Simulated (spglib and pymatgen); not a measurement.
FeSeO3F in P2₁/c

Space group P2₁/c (No. 14); a = 5.051 Å, b = 5.275 Å, c = 12.518 Å, α = 90.00°, β = 105.82°, γ = 90.00°

```tsv
atom	site	symmetry	x	y	z
Fe	4e	1	0.6142	0.2537	0.0714
Se	4e	1	0.1811	0.8578	0.1662
O	4e	1	0.0195	0.6269	0.3462
O	4e	1	0.3864	0.9387	0.0754
O	4e	1	0.5847	0.4231	0.2085
F	4e	1	0.2594	0.0650	0.4904
```

**Question.** How many optical modes are there at Γ, of which symmetry, and which show in IR and Raman spectra?

**Answer.** Point group 2/m, 24 atoms in the primitive cell, 72 modes. Γ = 18Ag + 18Bg + 18Au + 18Bu. Acoustic: Au + 2Bu. IR active: 17Au + 16Bu. Raman active: 18Ag + 18Bg. Silent: none. (Labels as in phonopy's character tables, standard setting.)

Coordinates from mp-1190442 of the Materials Project (computed, not measured). Analysis: spglib and pymatgen, 0.01 Å.
